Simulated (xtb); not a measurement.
Input for xtb: GFN2-xTB on CH3GeNO (SMILES O=C=[N][GeH3]), a point of a torsion scan.

```
$ xtb mol.xyz --gfn 2 --opt vtight --chrg 0 --uhf 0 --input xcontrol
7

O      2.67829503     0.46459832     0.63296272
C      1.73243708    -0.06269595     0.03428169
N      0.75960900    -0.61610890    -0.57136659
Ge    -0.95260419    -0.04647573    -0.09656238
H     -0.86476848     1.33866736     0.58571597
H     -1.47646188    -1.12047879     0.90817919
H     -1.85146215     0.00772887    -1.36118864
$constrain
  force constant=1.0
  dihedral: 2,3,4,5,20.0
$end
```

The log:

```
[...]
           -------------------------------------------------
          |                Calculation Setup                |
           -------------------------------------------------



           -------------------------------------------------
          |                 G F N 2 - x T B                 |
           -------------------------------------------------

        Reference                      10.1021/acs.jctc.8b01176
      * Hamiltonian:
        H0-scaling (s, p, d)           1.850000    2.230000    2.230000
        zeta-weighting                 0.500000
      * Dispersion:
        s8                             2.700000
        a1                             0.520000
        a2                             5.000000
        s9                             5.000000
      * Repulsion:
        kExp                           1.500000    1.000000
        rExp                           1.000000
      * Coulomb:
        alpha                          2.000000
        third order                    shell-resolved
        anisotropic                    true
        a3                             3.000000
        a5                             4.000000
        cn-shift                       1.200000
        cn-exp                         4.000000
        max-rad                        5.000000


          ...................................................
          :                      SETUP                      :
          :.................................................:
          :  # basis functions                  25          :
          :  # atomic orbitals                  24          :
          :  # shells                           12          :
          :  # electrons                        22          :
          :  max. iterations                   250          :
          :  Hamiltonian                  GFN2-xTB          :
          :  restarted?                      false          :
          :  GBSA solvation                  false          :
          :  PC potential                    false          :
          :  electronic temp.          300.0000000     K    :
          :  accuracy                    1.0000000          :
          :  -> integral cutoff          0.2500000E+02      :
          :  -> integral neglect         0.1000000E-07      :
          :  -> SCF convergence          0.1000000E-05 Eh   :
          :  -> wf. convergence          0.1000000E-03 e    :
          :  Broyden damping             0.4000000          :
          :  net charge                          0          :
          :  unpaired electrons                  0          :
          ...................................................

 iter      E             dE          RMSdq      gap      omega  full diag
   1    -12.4121939 -0.124122E+02  0.880E+00    4.30       0.0  T
   2    -12.4675890 -0.553951E-01  0.115E+01    4.26       1.0  T
   3    -12.6523148 -0.184726E+00  0.591E+00    4.78       1.0  T
   4    -12.6321548  0.201600E-01  0.378E+00    4.54       1.0  T
   5    -12.6625401 -0.303853E-01  0.609E-01    4.89       1.0  T
   6    -12.6647100 -0.216988E-02  0.438E-01    4.79       1.0  T
   7    -12.6647241 -0.140787E-04  0.954E-02    4.77       1.0  T
   8    -12.6647358 -0.116964E-04  0.817E-02    4.77       1.0  T
   9    -12.6647375 -0.169380E-05  0.329E-02    4.78       1.1  T
  10    -12.6647385 -0.100211E-05  0.418E-03    4.78       9.0  T
  11    -12.6647385 -0.183925E-07  0.657E-04    4.78      57.5  T
  12    -12.6647385 -0.219170E-08  0.319E-04    4.78     118.6  T

   *** convergence criteria satisfied after 12 iterations ***

         #    Occupation            Energy/Eh            Energy/eV
      -------------------------------------------------------------
         1        2.0000           -0.7400168             -20.1369
       ...           ...                  ...                  ...
         5        2.0000           -0.5698756             -15.5071
         6        2.0000           -0.5677587             -15.4495
         7        2.0000           -0.5103257             -13.8867
         8        2.0000           -0.4725183             -12.8579
         9        2.0000           -0.4694573             -12.7746
        10        2.0000           -0.4492830             -12.2256
        11        2.0000           -0.4403545             -11.9827 (HOMO)
        12                         -0.2647487              -7.2042 (LUMO)
        13                         -0.2435477              -6.6273
        14                         -0.1477870              -4.0215
        15                         -0.1420325              -3.8649
        16                         -0.1378668              -3.7515
       ...                                ...                  ...
        24                          0.9199600              25.0334
      -------------------------------------------------------------
                  HL-Gap            0.1756058 Eh            4.7785 eV
             Fermi-
[...]
---------
                  HL-Gap            0.2401439 Eh            6.5346 eV
             Fermi-level           -0.3159572 Eh           -8.5976 eV

 SCC (total)                   0 d,  0 h,  0 min,  0.003 sec
 SCC setup                      ...        0 min,  0.000 sec (  1.751%)
 Dispersion                     ...        0 min,  0.000 sec (  0.576%)
 classical contributions        ...        0 min,  0.000 sec (  0.231%)
 integral evaluation            ...        0 min,  0.001 sec ( 23.951%)
 iterations                     ...        0 min,  0.000 sec ( 16.318%)
 molecular gradient             ...        0 min,  0.001 sec ( 52.584%)
 printout                       ...        0 min,  0.000 sec (  4.145%)

         :::::::::::::::::::::::::::::::::::::::::::::::::::::
         ::                     SUMMARY                     ::
         :::::::::::::::::::::::::::::::::::::::::::::::::::::
         :: total energy             -12.609637109965 Eh    ::
         :: gradient norm              0.000193440490 Eh/a0 ::
         :: HOMO-LUMO gap              6.534648353164 eV    ::
         ::.................................................::
         :: SCC energy               -12.770870426732 Eh    ::
         :: -> isotropic ES            0.021415298750 Eh    ::
         :: -> anisotropic ES          0.003823469812 Eh    ::
         :: -> anisotropic XC          0.004628440684 Eh    ::
         :: -> dispersion             -0.003253194458 Eh    ::
         :: repulsion energy           0.161233316756 Eh    ::
         :: add. restraining           0.000000000011 Eh    ::
         :: total charge              -0.000000000000 e     ::
         :::::::::::::::::::::::::::::::::::::::::::::::::::::

           -------------------------------------------------
          |                Property Printout                |
           -------------------------------------------------

    * Orbital Energies and Occupations

         #    Occupation            Energy/Eh            Energy/eV
      -------------------------------------------------------------
         1        2.0000           -0.7448225             -20.2677
         2        2.0000           -0.6788529             -18.4725
         3        2.0000           -0.6567780             -17.8718
         4        2.0000           -0.5807817             -15.8039
         5        2.0000           -0.5800952             -15.7852
         6        2.0000           -0.5800723             -15.7846
         7        2.0000           -0.5083961             -13.8342
         8        2.0000           -0.4732968             -12.8791
         9        2.0000           -0.4732753             -12.8785
        10        2.0000           -0.4360830             -11.8664
        11        2.0000           -0.4360292             -11.8650 (HOMO)
        12                         -0.1958853              -5.3303 (LUMO)
        13                         -0.1955813              -5.3220
        14                         -0.1587901              -4.3209
        15                         -0.1131820              -3.0798
        16                         -0.1125976              -3.0639
        17                         -0.0182155              -0.4957
        18                          0.0413071               1.1240
        19                          0.0416135               1.1324
        20                          0.3455862               9.4039
        21                          0.8338904              22.6913
        22                          0.9796358              26.6572
       ...                                ...                  ...
        24                          1.3576456              36.9434
      -------------------------------------------------------------
                  HL-Gap            0.2401439 Eh            6.5346 eV
             Fermi-level           -0.3159572 Eh           -8.5976 eV

     #   Z          covCN         q      C6AA      α(0)
     1   8 O        0.856    -0.278    19.383     5.903
     2   6 C        1.778     0.325    23.956     7.912
     3   7 N        1.745    -0.238    27.016     7.693
     4  32 Ge       3.664     0.158   168.781    23.334
     5   1 H        0.939     0.011     2.875     2.651
     6   1 H        0.939     0.011     2.872     2.649
     7   1 H        0.939     0.011     2.870     2.648

 Mol. C6AA /au·bohr⁶  :       1048.147683
 Mol. C8AA /au·bohr⁸  :      44817.038442
 Mol. α(0) /au        :         52.790924


Wiberg/Mayer (AO) data.
largest (>0.10) Wiberg bond orders for each atom

 ---------------------------------------------------------------------------
     #   Z sym  total        # sym  WBO       # sym  WBO       # sym  WBO
 ---------------------------------------------------------------------------
     1   8 O    2.328 --     2 C    1.895     3 N    0.361
     2   6 C    3.949 --     3 N    1.999     1 O    1.895
     3   7 N    3.473 --     2 C    1.999     4 Ge   1.012     1 O    0.361
     4  32 Ge   3.618 --     3 N    1.012     7 H    0.840     6 H    0.840
                             5 H    0.840
     5   1 H    1.000 --     4 Ge   0.840
     6   1 H    1.000 --     4 Ge   0.840
     7   1 H    1.000 --     4 Ge   0.840
 ---------------------------------------------------------------------------

Topologies differ in total number of bonds
Writing topology from bond orders to xtbtopo.mol

molecular dipole:
                 x           y           z       tot (Debye)
 q only:       -1.167       0.018      -0.025
   full:       -1.106       0.022      -0.020       2.811
molecular quadrupole (traceless):
                xx          xy          yy          xz          yz          zz
 q only:       -4.629       0.102       2.316      -0.236       0.002       2.313
  q+dip:       -5.789       0.128       2.896      -0.270       0.003       2.893
   full:       -6.480       0.133       3.244      -0.303       0.004       3.236

           -------------------------------------------------
          |                Geometry Summary                 |
           -------------------------------------------------

      molecular mass/u    :      117.6682164
   center of mass at/Å    :       -0.0220437      -0.0051623       0.0177098
  moments of inertia/u·Å² :        0.6225639E+01   0.2926055E+03   0.2926106E+03
rotational constants/cm⁻¹ :        0.2707775E+01   0.5761214E-01   0.5761115E-01

 * 6 selected distances

     #   Z          #   Z                                           value/Å
     1   8 O        2   6 C                                       1.1556487 (min)
     2   6 C        3   7 N                                       1.1874817
     3   7 N        4  32 Ge                                      1.7817466 (max)
     4  32 Ge       5   1 H                                       1.4926964
     4  32 Ge       6   1 H                                       1.4925134
     4  32 Ge       7   1 H                                       1.4924069

 * 4 distinct bonds (by element types)

   Z      Z             #   av. dist./Å        max./Å        min./Å
   6 C    7 N           1     1.1874817     1.1874817     1.1874817
   6 C    8 O           1     1.1556487     1.1556487     1.1556487
   1 H   32 Ge          3     1.4925389     1.4926964     1.4924069
   7 N   32 Ge          1     1.7817466     1.7817466     1.7817466


optimized geometry written to: xtbopt.xyz


           -------------------------------------------------
          | TOTAL ENERGY              -12.609637109965 Eh   |
          | GRADIENT NORM               0.000193440490 Eh/α |
          | HOMO-LUMO GAP               6.534648353164 eV   |
           -------------------------------------------------

------------------------------------------------------------------------
------------------------------------------------------------------------
 total:
Note: The following floating-point exceptions are signalling: IEEE_DENORMAL
normal termination of xtb
 SCF:
 ANC optimizer:
```

The run finished.

Warnings raised: the energy holds the restraint's term.

Cost: around 0.15 core-seconds (rough).
